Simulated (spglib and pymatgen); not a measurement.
**ZrBeB in P-6m2**

Space group P-6m2 (No. 187); a = b = 3.4133 Å, c = 3.4960 Å, α = β = 90.00°, γ = 120.00°

```
atom  site  symmetry       x       y       z
----  ----  --------  ------  ------  ------
Zr      1a      -6m2  0.0000  0.0000  0.0000
Be      1d      -6m2  0.3333  0.6667  0.5000
B       1f      -6m2  0.6667  0.3333  0.5000
```

**Question.** Do the factor-group analysis of the Γ-point phonons.

**Answer.** Point group -6m2, 3 atoms in the primitive cell, 9 modes. Γ = 3E' + 3A2''. Acoustic: E' + A2''. IR active: 2E' + 2A2''. Raman active: 2E'. Silent: none. (Labels as in phonopy's character tables, standard setting.)

Coordinates from mp-1215258 of the Materials Project (computed, not measured). Analysis: spglib and pymatgen, 0.01 Å.
